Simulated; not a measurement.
# What CuSn2 (built on the sites of a database entry of Zr2Cu) distorts into, part 2 of 2

Aim: this structure of CuSn2 (built on the sites of a database entry of Zr2Cu) is to be tested for unstable modes, and one is followed downhill.

DFT PBEsol, scalar-relativistic, plane waves, PAW.

So far, highest frequency on the path or at a solved wavevector (cm⁻¹): step 2 (phonons on a q mesh) 150. Also lowest frequency on the path (cm⁻¹): step 2 -46.8.

The structure was built from a prototype and need not be the compound's stable phase.

## 5. Energy along the mode, all amplitudes (two of the runs are shown above)

An imaginary frequency means negative curvature, so the energy should fall and then rise again as anharmonic terms take over.

Numbers from this step:

| Property | Result |
| --- | --- |
| depth at the lowest point sampled | 0.593 meV/atom |
| largest atomic shift at that point | 0.14 Å |

Table of energy from the parent by largest atomic shift:

| largest atomic shift (Å) | energy from the parent (meV/atom) |
| --- | --- |
| 0.000 | 0 |
| 0.040 | -0.084 |
| 0.080 | -0.293 |
| 0.140 | -0.593 |
| 0.220 | 0.022 |
| 0.320 | 6.27 |

Displacement at unit largest shift by atom:

| atom | x (Å) | y (Å) | z (Å) | size |
| --- | --- | --- | --- | --- |
| Sn1 | 0.038 | 0.000 | 0.486 | 0.487 |
| Sn2 | -0.038 | 0.000 | -0.486 | 0.487 |
| Sn3 | -0.038 | 0.000 | -0.486 | 0.487 |
| Sn4 | 0.038 | 0.000 | 0.486 | 0.487 |
| Cu5 | 0.999 | 0.000 | 0.039 | 1.000 |
| Cu6 | -0.999 | 0.000 | -0.039 | 1.000 |

The lowest of the steps tried is at 0.14 Å, 0.593 meV/atom below the parent; the bottom of the well need not coincide with a step.

## 6. Relaxing from the distorted cell

Starting from the lowest point found, all atoms and the cell are let go, so that strain and other modes of the same symmetry can join in.

File input.yaml:

```yaml
crystal:
  lattice:
    - [0.0, -3.1429167351, 0.0]
    - [-6.2858334701, 0.0, 0.0]
    - [1.5714583675, -1.5714583675, -6.341300319]
  atoms:
    - { symbol: Sn, position: [0.3665355792, 0.3158893396, 0.2669288416] }
    - { symbol: Sn, position: [0.3558002525, 0.8229427445, 0.2883994949] }
    - { symbol: Sn, position: [0.6334644208, 0.1841106604, 0.7330711584] }
    - { symbol: Sn, position: [0.6441997475, 0.6770572555, 0.7116005051] }
    - { symbol: Cu, position: [0.0004317505, -0.022471138, -0.0008635011] }
    - { symbol: Cu, position: [-0.0004317505, 0.522471138, 0.0008635011] }
kpoints:
  mp_grid: { grid: [10, 6, 10] }
hamiltonian:
  xc: pbesol
scf:
  occupations: { method: methfessel_paxton, width: 0.15 }
output:
  forces: true
  stress: true
  eigenvalues: true
relax:
  adjacent_minimum: "off"
  f_tol: 0.002
  max_steps: 120
  cell: { stress_tol: 0.03 }
```

Run with:

```bash
dft run input.yaml --threads 8 --pin off --max-ram 14336MiB --backend cpu --events-out ev --progress --plain --runs-dir out
```

Numbers of over 12 decimals in the logs are rounded to 6 here.

Output:

```text
[...]
Crystal: 6 atoms, lattice volume = 125.278 Å³
Basis set: ecut = 420 eV, 2455 PW (Γ), exchange–correlation on 48×90×90 points (8 copies of the dense FFT grid, shifted against one another)
Bands: 57, of which v1, the nominal top of the filled ones, is band 47 counted from 1 (46 counted from 0)
Symmetry: 4 space group operations
[...]
k-points: 172 of 600
[...]
SCF iter   1: F=—  HF=-36976.198789 eV  |F-HF|=—  |Δ(HF+E_count)|=         —  Δρ=1.13e-2  dr2=1.14e-1  ethr=1.77e-3  ⟨swp⟩=8.0  Hψ=40862  notcnv=0  defer=17
[...]
SCF iter   8: F=-36976.178966 eV  HF=-36976.178966 eV  |F-HF|=7.58e-9  |Δ(HF+E_count)|=  9.75e-10  S|Δr|=    0.00e0  Δρ=3.20e-6  dr2=1.56e-8  ethr=1.06e-10  ⟨swp⟩=9.6  Hψ=40114  notcnv=0
SCF 1 converged in 8 iterations: F = -36976.178966 eV  dr2 = 1.56e-8
[...]
relax step   1: F+E_penalty+E_count = -36976.17896573 eV  Δ(F+E_penalty+E_count) = +0.000e0 eV  max|allowed force component| = 3.158e-2 eV/Å  Δτ_max = 0.0000 Å  P = +0.145 GPa  Ω = 125.278 Å³  (8 SCF iters, dr2 threshold 1.00e-7 eV, accepted)
Crystal: 6 atoms, lattice volume = 125.865 Å³
Basis set: ecut = 420 eV, 2463 PW (Γ), exchange–correlation on 48×90×90 points (8 copies of the dense FFT grid, shifted against one another)
[...]
iter 1 solved again at ethr=1.82e-6 eV; its pass at ethr=3.10e-3 eV (dr2=1.71e-3 eV) is discarded
[...]
SCF iter   6: F=-36976.181626 eV  HF=-36976.181626 eV  |F-HF|=1.17e-7  |Δ(HF+E_count)|=   9.77e-8  S|Δr|=    0.00e0  Δρ=7.61e-6  dr2=1.60e-7  ethr=3.46e-10  ⟨swp⟩=6.1  Hψ=35536  notcnv=0
SCF 2 converged in 6 iterations: F = -36976.181626 eV  dr2 = 1.60e-7
relax step   2: F+E_penalty+E_count = -36976.18162600 eV  Δ(F+E_penalty+E_count) = -2.660e-3 eV  max|allowed force component| = 1.877e-2 eV/Å  Δτ_max = 0.0225 Å  P = -0.136 GPa  Ω = 125.865 Å³  energy of the carried Pulay correction = -1.986e-4 eV  (6 SCF iters, dr2 threshold 3.25e-7 eV, accepted)
Crystal: 6 atoms, lattice volume = 125.364 Å³
Basis set: ecut = 420 eV, 2465 PW (Γ), exchange–correlation on 48×90×90 points (8 copies of the dense FFT grid, shifted against one another)
[...]
SCF iter   7: F=-36976.182705 eV  HF=-36976.182705 eV  |F-HF|=3.95e-8  |Δ(HF+E_count)|=   1.20e-7  S|Δr|=    0.00e0  Δρ=4.10e-6  dr2=5.91e-8  ethr=1.20e-10  ⟨swp⟩=6.4  Hψ=37532  notcnv=0
SCF 3 converged in 7 iterations: F = -36976.182705 eV  dr2 = 5.91e-8
relax step   3: F+E_penalty+E_count = -36976.18270506 eV  Δ(F+E_penalty+E_count) = -1.079e-3 eV  max|allowed force component| = 6.800e-2 eV/Å  Δτ_max = 0.0749 Å  P = +0.062 GPa  Ω = 125.364 Å³  energy of the carried Pulay correction = -2.908e-5 eV  (7 SCF iters, dr2 threshold 1.13e-7 eV, accepted)
[...]
relax step   4: F+E_penalty+E_count = -36976.18743224 eV  Δ(F+E_penalty+E_count) = -4.727e-3 eV  max|allowed force component| = 6.144e-2 eV/Å  Δτ_max = 0.0383 Å  P = +0.004 GPa  Ω = 126.020 Å³  energy of the carried Pulay correction = -2.509e-4 eV  (7 SCF iters, dr2 threshold 5.18e-7 eV, accepted)
[...]
relax step   5: F+E_penalty+E_count = -36976.19144989 eV  Δ(F+E_penalty+E_count) = -4.018e-3 eV  max|allowed force component| = 6.041e-2 eV/Å  Δτ_max = 0.0525 Å  P = -0.051 GPa  Ω = 126.451 Å³  energy of the carried Pulay correction = -3.956e-4 eV  (7 SCF iters, dr2 threshold 3.93e-7 eV, accepted)
[...]
relax step   6: F+E_penalty+E_count = -36976.19300427 eV  Δ(F+E_penalty+E_count) = -1.554e-3 eV  max|allowed force component| = 9.196e-3 eV/Å  Δτ_max = 0.0158 Å  P = -0.013 GPa  Ω = 126.011 Å³  energy of the carried Pulay correction = -2.478e-4 eV  (6 SCF iters, dr2 threshold 2.28e-7 eV, accepted)
[...]
relax step   7: F+E_penalty+E_count = -36976.19311078 eV  Δ(F+E_penalty+E_count) = -1.065e-4 eV  max|allowed force component| = 3.367e-3 eV/Å  Δτ_max = 0.0064 Å  P = +0.022 GPa  Ω = 125.978 Å³  energy of the carried Pulay correction = -2.365e-4 eV  (6 SCF iters, dr2 threshold 2.14e-8 eV, accepted)
[...]
relax step   8: F+E_penalty+E_count = -36976.19312467 eV  Δ(F+E_penalty+E_count) = -1.389e-5 eV  max|allowed force component| = 5.170e-4 eV/Å  Δτ_max = 0.0019 Å  P = -0.004 GPa  Ω = 126.021 Å³  energy of the carried Pulay correction = -2.509e-4 eV  (5 SCF iters, dr2 threshold 8.84e-9 eV, accepted)
Basis set: ecut = 420 eV, 2477 PW (Γ), exchange–correlation on 48×90×96 points (8 copies of the dense FFT grid, shifted against one another)
[...]
SCF iter   6: F=-36976.193426 eV  HF=-36976.193426 eV  |F-HF|=7.28e-12  |Δ(HF+E_count)|=  3.64e-11  S|Δr|=    0.00e0  Δρ=6.94e-8  dr2=1.41e-11  ethr=1.00e-12  ⟨swp⟩=6.0  Hψ=41363  notcnv=0
SCF 9 converged in 6 iterations: F = -36976.193426 eV  dr2 = 1.41e-11
relax step   9: F+E_penalty+E_count = -36976.19342607 eV  Δ(F+E_penalty+E_count) = -3.014e-4 eV  max|allowed force component| = 5.370e-4 eV/Å  Δτ_max = 0.0000 Å  P = -0.005 GPa  Ω = 126.021 Å³  stress off target by 9.91e-3 GPa  SCF on the basis re-selected at this cell (its energy is not comparable with the rows above)  (6 SCF iters)
basis re-selected at this cell: Δ(F+E_penalty+E_count) = -3.014e-4 eV, ΔP = -0.001 GPa vs the last step (what re-selecting the basis moved, of the pressure what is left beyond the Pulay correction that the steps carried, after the strain that the cell walked since its last selection, with what the two solves' SCF thresholds leave and, on support functions, any second-order correction that the steps lacked; it is no measure of the basis error at this ecutwfc). The dense FFT grid was sized anew with the basis: this SCF ran on 24×45×48 points, the steps before it on 24×45×45, so part of this shift can come from that change (see relax.cell in the input reference). [rest of the remark cut]
SCF converged after 6 iterations
[...]
Free energy (F): -36976.193426 eV
[...]
Internal energy: -36976.195414 eV  (E = F + TS)
E sigma→0 (E₀):  -36976.193923 eV
Entropy (-TS):   0.001988 eV (0.331 meV/atom)
Fermi energy:    12.571526 eV
[...]
--- Forces (eV/Å), atoms counted from 1 ---
  atom   1  Sn     0.00039330    -0.00000000     0.00043982
  atom   2  Sn    -0.00053703    -0.00000000     0.00014655
  atom   3  Sn    -0.00039330     0.00000000    -0.00043982
  atom   4  Sn     0.00053703     0.00000000    -0.00014655
  atom   5  Cu    -0.00048212    -0.00000000     0.00018329
  atom   6  Cu     0.00048212     0.00000000    -0.00018329
  max |Σ_I F_I| component: 5.42e-20 eV/Å
--- Stress (GPa, compression-positive) ---
       -0.009909      -0.000000       0.000017
       -0.000000      -0.004564      -0.000000
        0.000017      -0.000000      -0.001200
  P = ⅓ Tr σ = -0.0052 GPa (-0.052 kbar)
--- Band table (eV; the first three rows and the last of 172) ---
  k-point 0: bands = [... 43 lower, 9.7239, 10.1299, 12.0593, 13.2981, 15.6372, 16.8324, 17.2731, 17.6893, ... 6 higher]
  k-point 1: bands = [... 43 lower, 9.7239, 10.1244, 11.6622, 13.7773, 15.1645, 16.2644, 17.1014, 17.4872, ... 6 higher]
  k-point 2: bands = [... 43 lower, 9.7239, 10.0988, 11.0899, 13.9705, 14.8611, 15.3670, 16.8408, 17.2605, ... 6 higher]
  k-point 171: bands = [... 43 lower, 10.1638, 10.2959, 10.5591, 12.0637, 12.5822, 14.1228, 14.5218, 14.7426, ... 6 higher]
--- Relaxed structure (8 steps of the walk, 8 accepted, 1 SCFs on fresh bases) ---
  F+E_penalty+E_count = -36976.19342607 eV   max|allowed force component| = 5.370e-4 eV/Å   (the final SCF, on the basis selected at the relaxed cell)
  cell:  # Å, volume = 126.0205 Å³
    - [1.3346814730502131e-17, -3.125309, -1.2321224010031667e-11]
    - [-6.255781, -5.144994979576659e-13, 0.130511]
    - [1.695608, -1.562655, -6.481025]
  atoms:
    - { symbol: Sn, position: [0.373224, 0.333408, 0.253551] }
    - { symbol: Sn, position: [0.350198, 0.853168, 0.299603] }
    - { symbol: Sn, position: [0.626776, 0.166592, 0.746449] }
    - { symbol: Sn, position: [0.649802, 0.646832, 0.700397] }
    - { symbol: Cu, position: [0.00302749, -0.039487, -0.00605499] }
    - { symbol: Cu, position: [-0.00302749, 0.539487, 0.00605499] }
```

Wall time 75 s (8 threads of Arm Neoverse V2, shared host); peak memory 1.3 GiB.

Step by step:

| step | energy less that of the first step (eV) | largest force component (eV/Å) | pressure (GPa) | volume (Å³) |
| --- | --- | --- | --- | --- |
| 1 | 0.0000 | 0.0316 | 0.14 | 125.28 |
| 2 | -0.0027 | 0.0188 | -0.14 | 125.87 |
| 3 | -0.0037 | 0.0680 | 0.06 | 125.36 |
| 4 | -0.0085 | 0.0614 | 0.00 | 126.02 |
| 5 | -0.0125 | 0.0604 | -0.05 | 126.45 |
| 6 | -0.0140 | 0.0092 | -0.01 | 126.01 |
| 7 | -0.0141 | 0.0034 | 0.02 | 125.98 |
| 8 | -0.0142 | 0.0005 | 0.00 | 126.02 |
| 9* | -0.0145 | 0.0005 | -0.01 | 126.02 |

Relaxation steps marked * repeat the geometry before them on a plane-wave basis chosen anew for their cell, so energy and pressure can jump there.

Forces are held to the 4 operations that the run works with; a distortion that breaks them can't arise in this run.

| cell as run | before | after | change |
| --- | --- | --- | --- |
| a (Å) | 3.143 | 3.125 | -0.6 % |
| b (Å) | 6.286 | 6.257 | -0.5 % |
| c (Å) | 6.719 | 6.879 | +2.4 % |
| α (°) | 103.52 | 105.43 | +1.8 % |
| β (°) | 76.48 | 76.87 | +0.5 % |
| volume (Å³/atom) | 20.88 | 21.00 | +0.6 % |

The atoms that moved most (Å, as changes of fractional coordinates times the final cell):

| atom | dx | dy | dz | length |
| --- | --- | --- | --- | --- |
| Sn4 | 0.170 | 0.000 | 0.069 | 0.183 |
| Sn2 | -0.170 | 0.000 | -0.069 | 0.183 |
| Sn3 | 0.132 | 0.000 | -0.089 | 0.159 |
| Sn1 | -0.132 | 0.000 | 0.089 | 0.159 |
| Cu6 | -0.098 | 0.000 | -0.031 | 0.103 |
| Cu5 | 0.098 | 0.000 | 0.031 | 0.103 |

Final coordinates:

```xyz
6
Lattice="0.0000 -3.1253 0.0000 -6.2558 0.0000 0.1305 1.6956 -1.5627 -6.4810" Properties=species:S:1:pos:R:3 pbc="T T T"
Sn   -1.6558   -1.5627   -1.5998
Sn   -4.8292   -1.5627   -1.8304
Sn    0.2235   -3.1253   -4.8160
Sn   -2.8588   -3.1253   -4.4549
Cu    0.2368    0.0000    0.0341
Cu   -3.3646    0.0000    0.0312
```

Numbers from this step:

```
pressure        : -0.005224 GPa
volume per atom : 21.00 Å³
```

The distorted start has space group C2/m; the relaxation ends in C2/m.

## 7. The new phase in its own primitive cell

The relaxed structure is symmetrised, reduced to its primitive cell and relaxed tightly, as its phonons need.

File input.yaml:

```yaml
crystal:
  lattice:
    - [6.6991618546, -1.5626545627, 0.0]
    - [6.6991618546, 1.5626545627, 0.0]
    - [-1.7096462423, 0.0, 6.0190482249]
  atoms:
    - { symbol: Sn, position: [0.3732243136, 0.3732243136, 0.4165922149] }
    - { symbol: Sn, position: [0.3501984313, 0.3501984313, 0.8968318389] }
    - { symbol: Sn, position: [0.6267756864, 0.6267756864, 0.5834077851] }
    - { symbol: Sn, position: [0.6498015687, 0.6498015687, 0.1031681611] }
    - { symbol: Cu, position: [0.0030274932, 0.0030274932, 0.7894870421] }
    - { symbol: Cu, position: [0.9969725068, 0.9969725068, 0.2105129579] }
kpoints:
  mp_grid: { grid: [10, 10, 6] }
hamiltonian:
  xc: pbesol
scf:
  occupations: { method: methfessel_paxton, width: 0.15 }
output:
  forces: true
  stress: true
  eigenvalues: true
relax:
  adjacent_minimum: "off"
  f_tol: 0.001
  max_steps: 60
  cell: { stress_tol: 0.01 }
```

Output:

```text
[...]
- [6.6991618546, 1.5626545627, 0.0]
    - [-1.7096462423, 0.0, 6.0190482249]
  atoms:
    - { symbol: Sn, position: [0.373224, 0.373224, 0.416592] }
    - { symbol: Sn, position: [0.350198, 0.350198, 0.8968318389] }
    - { symbol: Sn, position: [0.626776, 0.626776, 0.5834077851] }
    - { symbol: Sn, position: [0.6498015687, 0.6498015687, 0.1031681611] }
    - { symbol: Cu, position: [0.00302749, 0.00302749, 0.7894870421] }
    - { symbol: Cu, position: [0.996973, 0.996973, 0.210513] }
[key lines of the parts left out:]
SCF converged after 8 iterations
Free energy (F): -36976.193426 eV
Fermi energy:    12.571526 eV
P = ⅓ Tr σ = -0.0052 GPa (-0.052 kbar)
```

The job ended after 18 s (8 threads; peak memory 1.2 GiB).

Little changed from the start: no atom moved by 0.005 Å and no cell edge by 0.1 %.

Numbers from this step:

```yaml
pressure: -0.005223 GPa
```

The largest force component left is 0.49 meV/Å and the pressure is -0.005 GPa, within the tolerances set. The cell now holds 21.00 Å³/atom.

## 8. Modes of the new phase, k-mesh 10×10×6

A relaxed structure may still be a saddle point, so its zone-centre modes are computed. No field response is asked, since the mesh shows no gap.

input.yaml, as its differences from that of step 7:

```diff
@@ -19,9 +19,4 @@
 output:
-  forces: true
-  stress: true
   eigenvalues: true
-relax:
-  adjacent_minimum: "off"
-  f_tol: 0.001
-  max_steps: 60
-  cell: { stress_tol: 0.01 }
+phonons:
+  method: dfpt
```

Output:

```text
zone centre: on kpoints.mp_grid the ground state, and the responses unless they are solved on pairs of k-points, stand on 172 of the mesh's 600 k-points, reduced under 2 symmetry operations, with k and −k counted as one. Each operation leaves every solved displacement unchanged or reverses it
[...]
Crystal: 6 atoms, lattice volume = 126.021 Å³
Basis set: ecut = 420 eV, 2477 PW (Γ), exchange–correlation on 96×96×90 points (8 copies of the dense FFT grid, shifted against one another)
Bands: 57, of which v1, the nominal top of the filled ones, is band 47 counted from 1 (46 counted from 0)
Symmetry: 4 space group operations
k-points: 172 of 600 (irreducible under 2 space group operations, time reversal used)
[...]
SCF iter   1: F=—  HF=-36976.212953 eV  |F-HF|=—  |Δ(HF+E_count)|=         —  Δρ=1.11e-2  dr2=1.08e-1  ethr=1.77e-3  ⟨swp⟩=8.0  Hψ=41019  notcnv=0  defer=19
[...]
SCF iter  12: F=-36976.193426 eV  HF=-36976.193426 eV  |F-HF|=7.28e-12  |Δ(HF+E_count)|=    0.00e0  S|Δr|=    0.00e0  Δρ=7.13e-8  dr2=7.28e-12  ethr=1.00e-12  ⟨swp⟩=11.3  Hψ=48610  notcnv=0
SCF 1 converged in 12 iterations: F = -36976.193426 eV  dr2 = 7.28e-12
[...]
DFPT response loops at Γ: preconditioner auto → Kerker (q_TF=auto, 2.598 Å⁻¹) (partly filled bands, converged f_vac=0.000); β = 1.00, the filter's whole step (`scf.mixing.beta` (0.50) is not read by the response loops under this deck's `scf.mixing.preconditioner`; to damp them name `kerker` or `kerker_dos`, under which they read `scf.mixing.beta`, and type it under 1.00, their step now; both keys bind the ground state too); Broyden in place of MSR1
SCF converged after 12 iterations
[...]
Free energy (F): -36976.193426 eV
[...]
Internal energy: -36976.195414 eV  (E = F + TS)
E sigma→0 (E₀):  -36976.193923 eV
Entropy (-TS):   0.001988 eV (0.331 meV/atom)
Fermi energy:    12.571526 eV
[...]
--- Band table (eV; the first three rows and the last of 172) ---
  k-point 0: bands = [... 43 lower, 9.7239, 10.1299, 12.0593, 13.2981, 15.6372, 16.8324, 17.2731, 17.6893, ... 6 higher]
  k-point 1: bands = [... 43 lower, 9.7060, 10.2366, 11.1011, 14.3961, 15.4402, 16.1251, 16.6701, 17.2315, ... 6 higher]
  k-point 2: bands = [... 43 lower, 10.0542, 10.3379, 10.9369, 13.9855, 14.1983, 15.6832, 15.9717, 17.6473, ... 6 higher]
  k-point 171: bands = [... 43 lower, 10.2727, 11.2877, 11.6535, 13.0860, 13.6981, 13.9766, 14.3724, 16.5451, ... 6 higher]
--- Phonons (Γ-DFPT): 9 representative perturbations + reference, on 172 of 600 k-points (Σ response iterations 33) ---
  k mesh reduced under 2 symmetry operations, with k and −k counted as one. Each operation leaves every solved displacement unchanged or reverses it
  ASR residual: 1.292e-4 → 0.000e0 eV/Å²; symmetrization residual: 1.573e-5 eV/Å²
  ASR residual per site (eV/Å²): 5.18e-5 1.69e-5 5.18e-5 1.69e-5 1.29e-4 1.29e-4
  Γ frequencies (cm⁻¹): 0.00 0.00 0.00 27.10 28.49 33.64 39.96 54.49 69.67 84.02 87.27 87.57 87.80 121.39 131.87 132.33 138.73 156.25
  non-analytic LO–TO correction: not included (Born effective charges unavailable; polar crystals: no LO–TO splitting at Γ)
```

It took 3.5 min on 8 threads; peak memory 4.1 GiB; 27 min of CPU time.

Numbers from this step:

```
sum-rule residual before enforcement                    : 1.29e-4 eV/Å²
point group                                             : 2/m
highest optical mode at the zone centre (no LO-TO term) : 156.2 cm⁻¹
lowest optical zone-centre mode                         : 27.1 cm⁻¹
```

Patterns of degenerate modes are one choice out of their space. The modes at Γ (shares of kinetic energy by element, %):

| mode | frequency (cm⁻¹) | symmetry | Sn % | Cu % |
| --- | --- | --- | --- | --- |
| 1 | 0.0 | acoustic | 79 | 21 |
| 2 | 0.0 | acoustic | 79 | 21 |
| 3 | 0.0 | acoustic | 79 | 21 |
| 4 | 27.1 | Au | 99 | 1 |
| 5 | 28.5 | Bg | 99 | 1 |
| 6 | 33.6 | Ag | 93 | 7 |
| 7 | 40.0 | Bg | 100 | 0 |
| 8 | 54.5 | Ag | 82 | 18 |
| 9 | 69.7 | Bu | 80 | 20 |
| 10 | 84.0 | Bg | 2 | 98 |
| 11 | 87.3 | Ag | 36 | 64 |
| 12 | 87.6 | Au | 22 | 78 |
| 13 | 87.8 | Bu | 40 | 60 |
| 14 | 121.4 | Ag | 100 | 0 |
| 15 | 131.9 | Bu | 79 | 21 |
| 16 | 132.3 | Ag | 39 | 61 |
| 17 | 138.7 | Bu | 43 | 57 |
| 18 | 156.2 | Ag | 50 | 50 |

Displacements in mode 4 (27.1 cm⁻¹), the largest set to 1:
```
Sn1  0.00  1.00  0.00
Sn2  0.00 -0.89  0.00
Sn3  0.00  1.00  0.00
Sn4  0.00 -0.89  0.00
Cu5  0.00 -0.21  0.00
Cu6  0.00 -0.21  0.00
```

Displacements in mode 7 (40.0 cm⁻¹), the largest set to 1:
```
Sn1  0.00  0.35  0.00
Sn2  0.00 -1.00  0.00
Sn3  0.00 -0.35  0.00
Sn4  0.00  1.00  0.00
Cu5  0.00 -0.07  0.00
Cu6  0.00  0.07  0.00
```

Before it was imposed, the acoustic sum rule was missed by 1.3e-4 eV/Å². Small misses are needed for a sound result but don't prove that mesh and cutoff are converged. The lowest optical mode is real, 27.1 cm⁻¹.

## 9. Results

```json
{
 "unstable mode of the parent": "q = (0, -0.5, 0), 32i cm⁻¹",
 "depth at the lowest point sampled": "0.593 meV/atom",
 "largest atomic shift at that point": "0.14 Å",
 "space group reached (within 0.01 Å)": "C2/m",
 "energy gained over the parent (first relaxation, on the mesh of the frozen mode)": "3.02 meV/atom",
 "volume per atom, phase reached": "21.0 Å³",
 "lowest optical zone-centre mode, phase reached": "27.1 cm⁻¹",
 "highest optical mode at the zone centre (no LO-TO term), phase reached": "156 cm⁻¹"
}
```

**Reading.** Along this mode the structure falls into C2/m, 3.02 meV/atom below the parent. At the parent's cell the well is 0.593 meV/atom deep on the steps tried, with its lowest point at a shift of 0.14 Å. Relaxing atoms and cell changes the gain by +2.43 meV/atom against the lowest step (energies at zero smearing). Most of the total comes from this relaxation. The new phase has no imaginary mode at the zone centre of its cell; other wavevectors were not checked. How so shallow a well moves with the k mesh was not tested. Of the 2 patterns followed to their end from this parent, this one ends 6.56 meV/atom above the lowest, Cmcm. Each path keeps the symmetry of its pattern, so a lower phase may lie along a pattern not tried. The q mesh stands for a supercell only 6.3 Å across, so branches between the solved wavevectors are rough. With no gap, or one that is small against the smearing, the frequencies hang on the k mesh and the smearing, most of all near Kohn anomalies. The phonon runs are without spin polarisation, although the cell has an odd electron count. Spin-orbit coupling is left out, which can matter for the heavy elements here. A phonon run warned that its eigensolver left some bands unconverged in a pass. The starting cell was built on a prototype and not taken from a measurement, so the phase need not exist.

[Logs are printed without paths, hosts, clocks, repeated set-up lines and the standing remarks that a program may print on its own settings, such as how far it seeks lower states.]

[Hosts, paths, dates, database ids (printed as entryN), source tags and the programs' standing remarks are cut or masked in the printed files.]
